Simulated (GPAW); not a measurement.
**How far to go with the k-point mesh: CsI (P4mm, 2 atoms in the cell)**

```yaml
crystal:
  lattice:
    - [4.55629, 0.00000, 0.00000]
    - [0.00000, 4.55629, 0.00000]
    - [0.00000, 0.00000, 4.55629]
  atoms:
    - { symbol: Cs, position: [0.00000, 0.00000, 0.01097] }
    - { symbol: I, position: [0.50000, 0.50000, 0.50000] }
```

Method: PBEsol, GPAW PAW datasets PBEsol (made by gpaw-setup) (plane waves; GPAW).

Base settings: mode = pw; ecut = 550 eV; xc = PBEsol; kpts = 3 3 3; mesh shift (steps) = 0 0 0; occupations.name = fermi-dirac; occupations.width = 0.01 eV; nbands = -4; convergence.bands = -2; symmetry.symmorphic = false.

The second cell is the first with its lattice scaled by 0.98.

Only quantities that move along the ladder and can be compared are tabulated.

The count of work is k-points × plane waves × bands × iterations; it is no time. Core times come from one kind of shared machine, to one figure; runs under 30 s give none.

The starting cell has typed, rounded lattice constants, without a prior relaxation at this level. Its lattice was rescaled by up to half a per cent. One atom was moved a little off its site on purpose.

```tsv
kpts	free energy less the last step's (meV/atom)	energy of the compressed cell less the first (meV/atom)	pressure (GPa)	largest difference of a force vector from the last step's (eV/Å)	count of work / last	core time / last (rough)
1 1 1	2101.38	268.02	13.80	0.167	0.00095	–
2 2 2	116.56	19.29	0.64	0.018	0.013	–
3 3 3	10.72	2.65	-0.23	0.001	0.013	–
4 4 4	1.55	1.03	-0.31	0.000	0.052	–
5 5 5	0.25	0.73	-0.33	0.000	0.036	–
6 6 6	0.04	0.67	-0.33	0.000	0.081	–
7 7 7	0.01	0.65	-0.34	0.000	0.089	–
8 8 8	0.00	0.65	-0.33	0.000	0.19	0.2
9 9 9	0.00	0.65	-0.33	0.000	0.17	0.3
10 10 10	0.00	0.65	-0.33	0.000	0.27	0.3
11 11 11	0.00	0.65	-0.33	0.000	0.34	0.5
12 12 12	0.00	0.65	-0.33	0.000	0.48	0.6
13 13 13	0.00	0.65	-0.33	0.000	0.44	0.5
14 14 14	0.00	0.65	-0.33	0.000	0.65	0.9
16 16 16	0.00	0.65	-0.33	0.000	1.0	1
```

Coarsest kpts that holds the free energy within 5 meV/atom of the last step, with all finer ones: 4 4 4, at 0.052 of the last step's count of work; the step before is off by 11 meV/atom.

Coarsest kpts that holds the pressure within 0.05 GPa of the last step, with all finer ones: 4 4 4, at 0.052 of the last step's count of work; the step before is off by 0.11 GPa.

Coarsest kpts that holds the forces within 0.005 eV/Å of the last step, with all finer ones: 3 3 3, at 0.013 of the last step's count of work; the step before is off by 0.018 eV/Å.

The energy difference between the two cells stays within 1 meV/atom of the last step's from 4 4 4 on, the total only from 5 5 5 on: much of the error is common to both cells and cancels.
